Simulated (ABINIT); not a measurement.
# How far to go with the k-point mesh: Li2O (I4mm, 3 atoms in the cell)

```
Li2O
1.0
    0.00000     2.29845     2.29845
    2.29845     0.00000     2.29845
    2.29845     2.29845     0.00000
Li O
2 1
Direct
  0.25000   0.25000   0.25000
  0.75000   0.75000   0.75000
  0.01088   0.01088   0.98912
```

Method: LDA (PW92), PAW (JTH v2.0 LDA PAW) (plane waves; ABINIT).

Base settings: pseudos = [Li.LDA_PW-JTH.xml, O.LDA_PW-JTH.xml]; ecut = 24 Ha; pawecutdg = 48 Ha; pawxcdev = 0; ixc = 7; occopt = 3; tsmear = 0.02 eV; ngkpt = 6 6 6; nshiftk = 1; shiftk = 0 0 0.

The second cell is the first with its lattice scaled by 0.98.

Only quantities that move along the ladder and can be compared are tabulated.

The count of work is k-points × plane waves × bands × iterations; it is no time. 

The starting cell has typed, rounded lattice constants, without a prior relaxation at this level. Its lattice was rescaled by up to half a per cent. One atom was moved a little off its site on purpose. In the base run, with a pressure of about -5 GPa the cell is away from its equilibrium volume at this level.

```tsv
ngkpt	free energy less the last step's (meV/atom)	energy of the compressed cell less the first (meV/atom)	pressure (GPa)	largest difference of a force vector from the last step's (eV/Å)	gap on the mesh (eV)	count of work / last
2 2 2	140.53	3.05	-2.60	0.090	4.547	0.0014
3 3 3	8.33	-5.87	-5.24	0.009	5.298	0.0040
4 4 4	0.99	-6.21	-5.34	0.001	4.810	0.0095
5 5 5	0.07	-6.26	-5.35	0.000	5.137	0.012
6 6 6	-0.06	-6.21	-5.35	0.000	4.814	0.020
7 7 7	0.05	-6.36	-5.35	0.000	4.985	0.029
8 8 8	0.00	-6.28	-5.35	0.000	4.814	0.043
9 9 9	0.01	-6.31	-5.35	0.000	4.919	0.051
11 11 11	-0.02	-6.27	-5.35	0.000	4.885	0.085
13 13 13	0.01	-6.31	-5.35	0.000	4.865	0.13
16 16 16	0.00	-6.29	-5.35	0.000	4.814	0.24
18 18 18	0.00	-6.30	-5.35	0.000	4.814	0.33
22 22 22	0.00	-6.30	-5.35	0.000	4.814	0.61
27 27 27	0.00	-6.30	-5.35	0.000	4.826	1.0
```

Coarsest ngkpt that holds the free energy within 0.5 meV/atom of the last step, with all finer ones: 5 5 5, at 0.012 of the last step's count of work; the step before is off by 0.99 meV/atom.

Coarsest ngkpt that holds the forces within 0.02 eV/Å of the last step, with all finer ones: 3 3 3, at 0.0040 of the last step's count of work; the step before is off by 0.090 eV/Å.

The energy difference between the two cells stays within 1 meV/atom of the last step's from 3 3 3 on, the total only from 4 4 4 on: much of the error is common to both cells and cancels.

The gap on the mesh jumps up and down from mesh to mesh; it is no smooth measure of convergence.
